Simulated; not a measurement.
Subject: the energy of the reaction as written. Reaction: 2 cell B + 1/2 H2 (gas) → cell A. The sign is products less reactants.

Cell A: a slab of TiN (rock salt, Fm-3m) cut along (100), 21 atoms, square cell of 4.25 Å (18.0 Å²), symmetry P4mm, 10.0 Å thick under 15 Å of vacuum, in-plane vectors held at the crystal's; planes from bottom to top: Ti2N2 × 5 | H, its two faces unlike (dipole correction applied); added, foreign or displaced atoms, above the top plane: H bound to 1 N at 1.04 Å; partly filled levels (a metallic host or states in the gap) with PBE; spin state with PBE: no moments, k-point mesh 7×7×1.
```xyz
21
Lattice="4.2470 0.0000 0.0000 0.0000 4.2470 0.0000 0.0000 0.0000 25.5158" Properties=species:S:1:pos:R:3 pbc="T T T"
N      0.0000     2.1235     7.9077
Ti     0.0000     0.0000     8.0751
Ti     2.1235     2.1235     8.0751
N      2.1235     0.0000     7.8956
Ti     0.0000     2.1235    10.0831
N      0.0000     0.0000    10.0833
Ti     2.1235     0.0000    10.0688
N      2.1235     2.1235    10.0833
N      0.0000     2.1235    12.2154
Ti     0.0000     0.0000    12.2194
Ti     2.1235     2.1235    12.2194
N      2.1235     0.0000    12.2069
Ti     0.0000     2.1235    14.2541
N      0.0000     0.0000    14.3249
Ti     2.1235     0.0000    14.3413
N      2.1235     2.1235    14.3249
N      0.0000     2.1235    16.9002
Ti     0.0000     0.0000    16.3456
Ti     2.1235     2.1235    16.3456
N      2.1235     0.0000    16.5451
H      0.0000     2.1235    17.9416
```

Cell B: a slab of TiN (rock salt, Fm-3m) cut along (100), 10 atoms, square cell of 3.00 Å (9.0 Å²), symmetry P4/mmm, 8.6 Å thick under 16 Å of vacuum, in-plane vectors held at the crystal's; planes from bottom to top: TiN × 5; all atoms within 0.5 Å of the crystal's sites, so no reconstruction; partly filled levels (a metallic host or states in the gap) with PBE; spin state with PBE: no moments, k-point mesh 10×10×1.
```
CELL_PARAMETERS angstrom
      3.00310     0.00000     0.00000
      0.00000     3.00310     0.00000
      0.00000     0.00000    24.49406
ATOMIC_POSITIONS crystal
  Ti 0.00000 0.00000 0.33130
  N  0.50000 0.50000 0.32399
  N  0.00000 0.00000 0.41328
  Ti 0.50000 0.50000 0.41310
  Ti 0.00000 0.00000 0.50000
  N  0.50000 0.50000 0.50000
  N  0.00000 0.00000 0.58672
  Ti 0.50000 0.50000 0.58690
  Ti 0.00000 0.00000 0.66870
  N  0.50000 0.50000 0.67601
```

Reference: an isolated H2 molecule (singlet) in a box of 11 × 11 × 13 Å.

Plane-wave PAW calculations with the program, its default PAW set, cutoff 420 eV, 500 eV for r2SCAN. The structures are at rest with PBE, within the held lattices; other levels are single points on them. Neutral cells; Fermi-Dirac smearing of at most 0.05 eV in the solids, energies taken to zero width. The lattices are those relaxed with PBE, so at other levels the solids can be strained, which adds to the spread. Larger cells are relaxed from a start prepared with the learned potential CHGNet till forces fall under 0.03 eV/Å, which some starts already meet. A dispersion term (D3(BJ), or D4 for r2SCAN) was computed beside these levels and is taken off wherever the name lacks it. No zero-point or thermal terms. Cells are local rest points, mostly with their start's symmetry. Values are for these cell sizes. Cell A has symmetry P4mm and got no random move, so less symmetric positions, which may lie lower, weren't tried.

Question: Give the value at the level r2SCAN.

Answer: 0.92 eV, for 2 cell B + 1/2 H2 (gas) → cell A.

Question: How does the value move with the functional?

Answer: 
| Functional | value (eV) | less r2SCAN |
|---|---|---|
| PBE | 0.79 | -0.13 |

The levels span 0.13 eV, from PBE (0.79) to r2SCAN (0.92).
